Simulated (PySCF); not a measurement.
Gas-phase reaction: 2 HCOOH + C2H2 (acetylene) + 3 H2 → 4 CH2OH

Computed with PySCF (xtb for GFN2) and rigid-rotor harmonic-oscillator thermochemistry at 1 bar. 'Table' is the NASA 1993 thermochemical table (part measured, part estimated). † marks an energy on the PBE0/def2-TZVP geometry and frequencies; other levels use their own. CCSD(T) freezes the core. Open shells (unrestricted): CH2OH (multiplicity 2); the rest are closed-shell singlets. GFN2 has no spin-polarisation term. CCSD(T) isn't extrapolated to the basis-set limit. The table's entry may be an old estimate for CH2OH (not checked at source).

| level | ΔH°(298 K), kJ |
|---|---|
| table | 493.3 |
| CCSD(T)/def2-TZVPP† | (withheld) |
| GFN2-xTB | (withheld) |
| HF/def2-TZVP† | 271.0 |
| PBE/def2-TZVP† | (withheld) |
| ωB97X-V/def2-TZVP† | 423.8 |

### Question
Complete the blanks.

### Answer

- CCSD(T)/def2-TZVPP†, ΔH°(298 K), kJ: 454.2
- GFN2-xTB, ΔH°(298 K), kJ: 508.9
- PBE/def2-TZVP†, ΔH°(298 K), kJ: 432.1
